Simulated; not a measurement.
Gas-phase reaction R1 + 2.5 R2 → P1 + P2 + 2 P3, each structure at its B3LYP-D3(BJ)/def2-TZVP stationary point, reached from a drawn start (curvature not checked).
R1: Cl2MoO2 (SMILES [O]=[Mo](=[O])([Cl])[Cl]), charge 0, multiplicity 1.
P1, HMoO (SMILES [OH][Mo]) (charge 0, multiplicity 6):
```xyz
3

Mo    -0.347     0.000    -1.432
O     -0.256     0.000     0.497
H      0.603     0.000     0.935
```
R2, H2 (SMILES [H][H]) (charge 0, multiplicity 1):
```xyz
2

H      0.0000     0.0000     0.3720
H      0.0000     0.0000    -0.3720
```
P2, H2O (SMILES O) (charge 0, multiplicity 1):
```xyz
3

O      0.00000     0.00000     0.38961
H      0.00000     0.76499    -0.19486
H      0.00000    -0.76499    -0.19486
```
P3, HCl (SMILES Cl) (charge 0, multiplicity 1):
```
atom   x (Å)   y (Å)    z (Å)
----  ------  ------  -------
Cl    0.0000  0.0000   0.6410
H     0.0000  0.0000  -0.6410
```

P less R. No zero-point or thermal terms; singlets are restricted closed shells; open shells are unrestricted; no spin–orbit coupling. The spin states of the d-block species are the ones drawn and need not be the lowest.

Frozen-core correlation throughout.

Run with an electronic-structure code (Gaussian orbitals). All values are computed, each at the level named. Elements past Kr take the def2 small-core potentials, without spin–orbit coupling.

Total energies in hartree:

| structure | PBE/def2-TZVPP | B3LYP/def2-TZVPP | CCSD(T)/def2-QZVPP |
|---|---|---|---|
| R1 | -1138.898478 | -1139.410994 | -1137.793879 |
| P1 | -143.953065 | -144.030539 | -143.455507 |
| R2 | -1.166122 | -1.180004 | -1.173867 |
| P2 | -76.380147 | -76.466662 | -76.361323 |
| P3 | -460.627412 | -460.836272 | -460.364747 |

### Question
Work out the reaction energy at each level in eV (1 hartree = 27.21139 eV), and say how far PBE/def2-TZVPP lies from CCSD(T)/def2-QZVPP.

### Answer
- PBE/def2-TZVPP: 2 × (-460.627412) + (-143.953065) + (-76.380147) − (-1138.898478) − 2.5 × (-1.166122) = 0.225747 hartree = 6.143 eV
- B3LYP/def2-TZVPP: 2 × (-460.836272) + (-144.030539) + (-76.466662) − (-1139.410994) − 2.5 × (-1.180004) = 0.191259 hartree = 5.204 eV
- CCSD(T)/def2-QZVPP: 2 × (-460.364747) + (-143.455507) + (-76.361323) − (-1137.793879) − 2.5 × (-1.173867) = 0.182223 hartree = 4.959 eV
PBE/def2-TZVPP less CCSD(T)/def2-QZVPP: 1.184 eV. CCSD(T)/def2-QZVPP is the level counted from, the highest shown, and no exact or measured value.

The program is a code for electronic structure.
